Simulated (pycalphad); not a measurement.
## Effect of Al content in Zn-Al

Computed with pycalphad from the COST 507 light-alloy database (1999), at 1 atm. These are 1990s assessments: newer ones move some temperatures and phases. Phase fractions are per mole of atoms.

| alloy | liquidus (K) | first solid | solidus (K) | phases at 630 K |
|---|---|---|---|---|
| Zn-17.62Al (at.%) | 685 | fcc | 654 | hcp (Zn) 0.52, fcc 0.48 |
| Zn-52.87Al (at.%) | 795 | fcc | 706 | fcc 1.00 |
| Zn-70.5Al (at.%) | 838 | fcc | 741 | fcc 1.00 |
